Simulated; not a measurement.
Geometry (Å), basis def2-TZVP:
```xyz
5

Ge    -0.21358    -0.13097     1.37060
O      0.53838    -1.44844     0.01026
H      1.03650    -0.91771    -0.60504
O     -0.54049     1.39493     0.06057
H     -0.78658     0.97031    -0.75665
```

Output of a run of the program:

```
Functional definition: B3LYP
integrals: 0.04 GiB planned
779 factors; their error is unknown
mean field: 0.56 GiB planned
mean field evaluation 1: about -60647.1192 eV, gradient 2.5e1 eV
mean field evaluation 2: about -60641.5988 eV, gradient 4.8e1 eV
mean field evaluation 4: about -60648.9521 eV, gradient 9.6e-1 eV
mean field evaluation 8: about -60649.1766 eV, gradient 6.6e-2 eV
mean field evaluation 16: about -60649.1766 eV, gradient 3.1e-5 eV
mean field -60649.17657994 eV, -2228.8161298245 hartree, gradient 3.1e-5 eV, S^2 0.753423; 0 other end points of the search recorded, 0 dependent functions left out
the calculation of the forces begins
reference -60649.17678143 eV, -2228.8161372291 hartree; 26, 25 occupied and 96, 97 virtual orbitals, 779 factors
relax step   1: F+E_penalty+E_count = -60649.30366555 eV  Δ(F+E_penalty+E_count) = +0.000e0 eV  max|allowed force component| = 1.372e0 eV/Å  Δτ_max = 0.0000 Å  (29 SCF iters, accepted)
these checks for a lower state are left out or cut short: starts, cluster_reference, orbital_swaps, neighbouring_geometries, increment
integrals: 0.04 GiB planned
779 factors; their error is unknown
mean field: 0.56 GiB planned
mean field -60649.15966634 eV, -2228.8155082610 hartree, gradient 1.5e-5 eV, S^2 0.753574; 0 other end points of the search recorded, 0 dependent functions left out
the calculation of the forces begins
reference -60649.15987164 eV, -2228.8155158058 hartree; 26, 25 occupied and 96, 97 virtual orbitals, 779 factors
relax step   2: F+E_penalty+E_count = -60649.28778702 eV  Δ(F+E_penalty+E_count) = +1.588e-2 eV  max|allowed force component| = 1.838e0 eV/Å  Δτ_max = 0.1949 Å  (39 SCF iters, rejected (line search))
these checks for a lower state are left out or cut short: starts, cluster_reference, orbital_swaps, neighbouring_geometries, increment
integrals: 0.04 GiB planned
779 factors; their error is unknown
mean field: 0.56 GiB planned
mean field -60649.32724228 eV, -2228.8216665634 hartree, gradient 4.2e-5 eV, S^2 0.753663; 0 other end points of the search recorded, 0 dependent functions left out
the calculation of the forces begins
reference -60649.32744748 eV, -2228.8216741041 hartree; 26, 25 occupied and 96, 97 virtual orbitals, 779 factors
relax step   3: F+E_penalty+E_count = -60649.45603010 eV  Δ(F+E_penalty+E_count) = -1.524e-1 eV  max|allowed force component| = 4.526e-1 eV/Å  Δτ_max = 0.0928 Å  (34 SCF iters, accepted)
these checks for a lower state are left out or cut short: starts, cluster_reference, orbital_swaps, neighbouring_geometries, increment
integrals: 0.04 GiB planned
779 factors; their error is unknown
mean field: 0.56 GiB planned
mean field evaluation 32: about -60648.8337 eV, gradient 7.0e0 eV
mean field -60649.31314940 eV, -2228.8211486595 hartree, gradient 1.1e-5 eV, S^2 0.753678; 0 other end points of the search recorded, 0 dependent functions left out
the calculation of the forces begins
reference -60649.31335494 eV, -2228.8211562129 hartree; 26, 25 occupied and 96, 97 virtual orbitals, 779 factors
relax step   4: F+E_penalty+E_count = -60649.44256219 eV  Δ(F+E_penalty+E_count) = +1.347e-2 eV  max|allowed force component| = 7.583e-1 eV/Å  Δτ_max = 0.0974 Å  (40 SCF iters, rejected (line search))
these checks for a lower state are left out or cut short: starts, cluster_reference, orbital_swaps, neighbouring_geometries, increment
integrals: 0.04 GiB planned
779 factors; their error is unknown
mean field: 0.56 GiB planned
mean field -60649.33954275 eV, -2228.8221185972 hartree, gradient 1.8e-5 eV, S^2 0.753662; 0 other end points of the search recorded, 0 dependent functions left out
the calculation of the forces begins
reference -60649.33974823 eV, -2228.8221261486 hartree; 26, 25 occupied and 96, 97 virtual orbitals, 779 factors
relax step   5: F+E_penalty+E_count = -60649.46917734 eV  Δ(F+E_penalty+E_count) = -1.315e-2 eV  max|allowed force component| = 4.731e-2 eV/Å  Δτ_max = 0.0444 Å  (33 SCF iters, accepted)
these checks for a lower state are left out or cut short: starts, cluster_reference, orbital_swaps, neighbouring_geometries, increment
integrals: 0.04 GiB planned
779 factors; their error is unknown
mean field: 0.56 GiB planned
mean field -60649.34048225 eV, -2228.8221531231 hartree, gradient 2.0e-5 eV, S^2 0.753665; 0 other end points of the search recorded, 0 dependent functions left out
the calculation of the forces begins
reference -60649.34068752 eV, -2228.8221606666 hartree; 26, 25 occupied and 96, 97 virtual orbitals, 779 factors
relax step   6: F+E_penalty+E_count = -60649.46983764 eV  Δ(F+E_penalty+E_count) = -6.603e-4 eV  max|allowed force component| = 5.268e-2 eV/Å  Δτ_max = 0.0343 Å  (33 SCF iters, accepted)
these checks for a lower state are left out or cut short: starts, cluster_reference, orbital_swaps, neighbouring_geometries, increment
integrals: 0.04 GiB planned
779 factors; their error is unknown
mean field: 0.56 GiB planned
mean field -60649.34066617 eV, -2228.8221598821 hartree, gradient 1.1e-5 eV, S^2 0.753665; 0 other end points of the search recorded, 0 dependent functions left out
the calculation of the forces begins
reference -60649.34087159 eV, -2228.8221674310 hartree; 26, 25 occupied and 96, 97 virtual orbitals, 779 factors
relax step   7: F+E_penalty+E_count = -60649.46994142 eV  Δ(F+E_penalty+E_count) = -1.038e-4 eV  max|allowed force component| = 4.944e-2 eV/Å  Δτ_max = 0.0059 Å  (37 SCF iters, accepted)
these checks for a lower state are left out or cut short: starts, cluster_reference, orbital_swaps, neighbouring_geometries, increment
integrals: 0.04 GiB planned
779 factors; their error is unknown
mean field: 0.56 GiB planned
mean field evaluation 64: about -60649.3408 eV, gradient 5.6e-5 eV
mean field -60649.34078794 eV, -2228.8221643571 hartree, gradient 1.1e-5 eV, S^2 0.753670; 0 other end points of the search recorded, 0 dependent functions left out
the calculation of the forces begins
reference -60649.34099327 eV, -2228.8221719027 hartree; 26, 25 occupied and 96, 97 virtual orbitals, 779 factors
relax step   8: F+E_penalty+E_count = -60649.47004908 eV  Δ(F+E_penalty+E_count) = -1.077e-4 eV  max|allowed force component| = 7.609e-3 eV/Å  Δτ_max = 0.0037 Å  (37 SCF iters, accepted)
these checks for a lower state are left out or cut short: starts, cluster_reference, orbital_swaps, neighbouring_geometries, increment
integrals: 0.04 GiB planned
779 factors; their error is unknown
mean field: 0.56 GiB planned
mean field -60649.34081017 eV, -2228.8221651739 hartree, gradient 2.3e-5 eV, S^2 0.753672; 0 other end points of the search recorded, 0 dependent functions left out
the calculation of the forces begins
reference -60649.34101548 eV, -2228.8221727189 hartree; 26, 25 occupied and 96, 97 virtual orbitals, 779 factors
relax step   9: F+E_penalty+E_count = -60649.47005627 eV  Δ(F+E_penalty+E_count) = -7.192e-6 eV  max|allowed force component| = 5.527e-4 eV/Å  Δτ_max = 0.0021 Å  (27 SCF iters, accepted)
integrals: 0.04 GiB planned
779 factors; their error is unknown
mean field: 0.56 GiB planned
mean field -60649.34081017 eV, -2228.8221651739 hartree, gradient 2.8e-5 eV, S^2 0.753672; 1 other end points of the search recorded, 0 dependent functions left out
the calculation of the forces begins
reference -60649.34101548 eV, -2228.8221727189 hartree; 26, 25 occupied and 96, 97 virtual orbitals, 779 factors
Total energy: -60649.47026158 eV, -2228.8269224256 hartree
Atom 0 at    -0.202128    -0.126025     1.297408 Å, force    -0.000154    -0.000042     0.000355 eV/Å
Atom 1 at     0.437878    -1.368687    -0.028051 Å, force     0.000553    -0.000522    -0.000274 eV/Å
Atom 2 at     1.103669    -0.879151    -0.524483 Å, force    -0.000155    -0.000183     0.000125 eV/Å
Atom 3 at    -0.427832     1.319530     0.044830 Å, force    -0.000135     0.000444    -0.000427 eV/Å
Atom 4 at    -0.877358     0.922457    -0.709971 Å, force    -0.000109     0.000303     0.000221 eV/Å
Dipole moment:     0.023538     0.007852    -0.119371 e Å
```

Write an input that produces this run.

One answer among several that fit: 
Input for the program:
```yaml
crystal:
  periodic: [false, false, false]
  atoms:
    - {symbol: Ge, position_ang: [-0.21357972, -0.13097469, 1.37059931]}
    - {symbol: O, position_ang: [0.53837920, -1.44843763, 0.01025772]}
    - {symbol: H, position_ang: [1.03649767, -0.91770814, -0.60504287]}
    - {symbol: O, position_ang: [-0.54048612, 1.39493031, 0.06056780]}
    - {symbol: H, position_ang: [-0.78658167, 0.97031368, -0.75664935]}
basis:
  gaussian:
    orbitals: def2-TZVP
hamiltonian:
  xc: b3lyp
  dispersion: d3bj
total_charge: -1
magnetization: {spin_polarized: true, initial_magnetization: 1}
relax: {f_tol: 0.002, max_steps: 150}
```
